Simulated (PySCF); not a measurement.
Gas-phase reaction: GeCl2 + 4 H = GeH2 + 2 HCl

Method: PySCF energies plus ideal-gas RRHO corrections (1 bar). † marks an energy on the PBE0/def2-TZVP geometry and frequencies; other levels use their own. MP2 freezes the core. 6-31G* has spherical d functions here. Open shells (unrestricted): H (multiplicity 2); the rest are closed-shell singlets. B3LYP is the form with VWN-RPA correlation. Ge: all electrons, no relativistic terms. GeH2: computed as isolated molecules; such fragments, hydroxides, amides, oligomers or adducts are transient or little studied in the gas. MP2 isn't extrapolated to the basis-set limit; its ΔH°(298 K) is -564.7 kJ in def2-SVP and -582.1 kJ in def2-TZVPP. The harmonic model lacks anharmonicity and excited electronic states, which grow with temperature; levels with a mode under 35 cm⁻¹ are left out.

```
level               ΔE electronic, kJ  ΔH°(298 K), kJ  ΔS°(298 K), J/K  ΔG°(1400 K), kJ
------------------  -----------------  --------------  ---------------  ---------------
B3LYP/6-31G*                     -662            -615             -161             -348
B3LYP/def2-TZVP†                 -686            -637             -160             -372
HF/def2-TZVP†                    -501            -452             -160             -187
MP2/def2-TZVPP†                  -630            -582             -160             -316
PBE/def2-SVP                     -616            -570             -161             -304
PBE/def2-TZVP†                   -630            -582             -160             -316
PBE0/def2-QZVP†                  -650            -602             -160             -336
LDA/def2-TZVP†                   -705            -656             -160             -391
ωB97M-V/def2-TZVP†               -673            -625             -160             -359
ωB97X-V/def2-TZVP†               -671            -623             -160             -357
```
ΔH° is lowest at LDA/def2-TZVP† and highest at HF/def2-TZVP†. No reference value is set beside these.
